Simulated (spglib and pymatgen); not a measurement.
**Gd$_{3}$CuSnS$_{7}$ in P6₃**

```cif
data_Cu2Gd6S14Sn2
_chemical_formula_sum 'Gd6 Cu2 Sn2 S14'
_space_group_name_H-M_alt 'P63'
_space_group_IT_number 173
_space_group_name_Hall 'P 6c'
_cell_length_a 9.89390
_cell_length_b 9.89390
_cell_length_c 6.22648
_cell_angle_alpha 90.000
_cell_angle_beta 90.000
_cell_angle_gamma 120.000
loop_
_atom_site_label
_atom_site_type_symbol
_atom_site_symmetry_multiplicity
_atom_site_Wyckoff_symbol
_atom_site_fract_x
_atom_site_fract_y
_atom_site_fract_z
_atom_site_occupancy
Gd1 Gd 6 c 0.35863 0.14137 0.26757 1
Cu1 Cu 2 a 0.00000 0.00000 0.16739 1
Sn1 Sn 2 b 0.33333 0.66667 0.33398 1
S1 S 6 c 0.56849 0.08453 0.01356 1
S2 S 2 b 0.66667 0.33333 0.44939 1
S3 S 6 c 0.15153 0.25853 0.19671 1
```

Task: Can this crystal be polar, piezoelectric or chiral, and how many independent tensor components has it?

Result: 
* **Point group**: 6
* **Centre of inversion**: no
* **Chiral (Sohncke) group**: yes
* **Spontaneous polarisation**: allowed, components z
* **Dielectric tensor**: 2 independent; non-zero ε11, ε22, ε33
* **Piezoelectric tensor**: 4 independent; non-zero d14, d15, d24, d25, d31, d32, d33
* **Elastic tensor**: 5 independent; non-zero C11, C12, C13, C22, C23, C33, C44, C55, C66

(Cartesian frame: a along x, b in the xy plane; Voigt indices.)

Structure: Materials Project mp-556782, relaxed with DFT. (spglib and pymatgen; tolerance 0.01 Å.)
